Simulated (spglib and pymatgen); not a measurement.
```
TmZn2
1.0
   -2.19362     3.45108     3.73847
    2.19362    -3.45108     3.73847
    2.19362     3.45108    -3.73847
Tm Zn
2 4
Direct
  0.27954   0.02954   0.25000
  0.72046   0.97046   0.75000
  0.29097   0.33396   0.95701
  0.70903   0.66604   0.04299
  0.87695   0.33396   0.54299
  0.12305   0.66604   0.45701
```

Task: Compute the reciprocal basis b1, b2, b3 (a_i·b_j = 2π δ_ij).

Result: rows in 1/Å:
```
0.0000  0.9103  0.8403
1.4321  0.0000  0.8403
1.4321  0.9103  0.0000
```

Zone volume 2.191 Å⁻³.

Task: Reduce the Γ-centred 6×6×6 Monkhorst–Pack mesh by symmetry and time reversal: how many points are left?

Result: 46 of 216.

Task: Which high-symmetry points and path would a band plot use?

Result: This is not unique; one that fits is the path of Hinuma et al. (seekpath, lattice type oI1): Γ–X, X–F_2, Σ_0–Γ, Γ–Y_0, U_0–X, Γ–R, R–W, W–S, S–Γ, Γ–T, T–W.

```csv
point,k1,k2,k3
Γ,0.0000,0.0000,0.0000
X,0.5000,0.5000,-0.5000
F_2,0.3361,0.6639,-0.3361
Σ_0,-0.3361,0.3361,0.3361
Y_0,0.4630,-0.4630,0.4630
U_0,0.5370,0.4630,-0.4630
R,0.0000,0.5000,0.0000
W,0.2500,0.2500,0.2500
S,0.5000,0.0000,0.0000
T,0.0000,0.0000,0.5000
```

Structure: Materials Project mp-569406, relaxed with DFT. (spglib and pymatgen; tolerance 0.01 Å.)
